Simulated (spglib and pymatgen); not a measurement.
## La3Tb in I4/mmm

Space group I4/mmm (No. 139); a = 5.2482 Å, b = 5.2482 Å, c = 10.4652 Å, α = 90.00°, β = 90.00°, γ = 90.00°

| atom | site | symmetry | x | y | z |
|---|---|---|---|---|---|
| La | 4d | -4m2 | 0.0000 | 0.5000 | 0.2500 |
| La | 2b | 4/mmm | 0.0000 | 0.0000 | 0.5000 |
| Tb | 2a | 4/mmm | 0.0000 | 0.0000 | 0.0000 |

**Question.** Describe the stacking of atomic layers parallel to (110) and the surface mesh of an ideal cut.

**Answer.** Surface mesh 6.415 Å × 6.415 Å, angle 109.3°, area 38.84 Å². The stacking repeats (up to a lateral shift) every 3.711 Å. Layers (atoms within 0.1 Å grouped), per mesh:

```csv
layer,height (Å),atoms,gap to next (Å)
1,0.00,La2,1.86
2,1.86,La Tb,1.86
```

Structure: Materials Project mp-1185152, relaxed with DFT. (spglib and pymatgen; tolerance 0.01 Å.)
